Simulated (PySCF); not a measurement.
Gas-phase reaction: TiCl4 + O = TiOCl2 + 2 Cl

Computed with PySCF and rigid-rotor harmonic-oscillator thermochemistry at 1 bar. The comparison is the NASA 1993 polynomial table, which mixes measured and estimated data. After a fit of one offset per element over all species, the range-separated, M06-2X, PBE0/def2-QZVP and CCSD(T)/def2-TZVPP enthalpies, where run, lie to one side of the table for TiOCl2 (-50 kJ/mol): a fault of the table's entry, another state or a shared error of the levels is possible; this was not checked at source. † marks an energy on the PBE0/def2-TZVP geometry and frequencies. MP2 freezes the core. Open shells (unrestricted): O (multiplicity 3), Cl (multiplicity 2); the rest are closed-shell singlets. Spin-orbit splitting is ignored; it lowers the true energy and changes the entropy of O, Cl. For this reaction the table lies outside the span of B3LYP, M06-2X, MP2, PBE0, r2SCAN, ωB97M-V, ωB97X-V in their largest bases here; which side is off was not settled. MP2 isn't extrapolated to the basis-set limit. The table's entry may be an old estimate for TiOCl2 (not checked at source).

MP2/def2-TZVPP† gives ΔH°(298 K) = 114.2 kJ.

Task: What does ωB97M-V/def2-TZVP† give, and where does the table lie?

Result: ωB97M-V/def2-TZVP†: 175.1 kJ. Table: 211.0 kJ.
